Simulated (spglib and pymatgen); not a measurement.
Simulated powder pattern, Co Kα, λ = 1.79026 Å (kinematic, ideal powder, no thermal factors, no anomalous dispersion; the 14 strongest lines at most, above 1 %, up to 2θ = 90°):

```tsv
2θ (°)	I/Imax (%)
16.68	100
22.91	47
25.68	29
26.24	30
29.58	37
31.49	24
32.60	62
35.02	56
35.20	24
35.63	38
37.35	58
48.34	34
49.87	26
57.91	32
```

Question: To which candidate does the pattern belong?
(A) NdHSO5, P2₁/c (No. 14), a = 4.4801 Å, b = 12.4458 Å, c = 7.0322 Å, α = γ = 90.00°, β = 111.36°
(B) CeHSO5, P2₁/c (No. 14), a = 4.5570 Å, b = 12.6547 Å, c = 7.1802 Å, α = γ = 90.00°, β = 111.14°
(C) SmHSO5, P2₁/c (No. 14), a = 4.4936 Å, b = 12.3466 Å, c = 7.0498 Å, α = γ = 90.00°, β = 111.20°
(D) GdHSO5, P2₁/c (No. 14), a = 4.4457 Å, b = 12.3452 Å, c = 7.0497 Å, α = γ = 90.00°, β = 110.62°

Answer: D, GdHSO5, P2₁/c (No. 14), a = 4.4457 Å, b = 12.3452 Å, c = 7.0497 Å, α = γ = 90.00°, β = 110.62°

Other candidates: SmHSO5, DFT-relaxed, Materials Project mp-1005754; CeHSO5, DFT-relaxed, Materials Project mp-510452; NdHSO5, DFT-relaxed, Materials Project mp-23831.

Coordinates from mp-1197842 of the Materials Project (computed, not measured). (spglib and pymatgen; tolerance 0.01 Å.)
